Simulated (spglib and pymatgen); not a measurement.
# Pt4SeS3 in P-4m2

Space group P-4m2 (No. 115); a = b = 3.581 Å, c = 12.406 Å, α = β = γ = 90.00°

```
atom  site  symmetry       x       y       z
----  ----  --------  ------  ------  ------
Pt      2g      2mm.  0.0000  0.5000  0.1334
Pt      2g      2mm.  0.5000  0.0000  0.3779
Se      1a      -4m2  0.0000  0.0000  0.0000
S       1d      -4m2  0.0000  0.0000  0.5000
S       2e      2mm.  0.0000  0.0000  0.2559
```

Problem. Do the factor-group analysis of the Γ-point phonons.

Solution. Point group -42m, 8 atoms in the primitive cell, 24 modes. Γ = 3A1 + 5B2 + 8E. Acoustic: B2 + E. IR active: 4B2 + 7E. Raman active: 3A1 + 4B2 + 7E. Silent: none. (Labels as in phonopy's character tables, standard setting.)

Coordinates from mp-1219732 of the Materials Project (computed, not measured). Worked out with spglib and pymatgen to 0.01 Å.
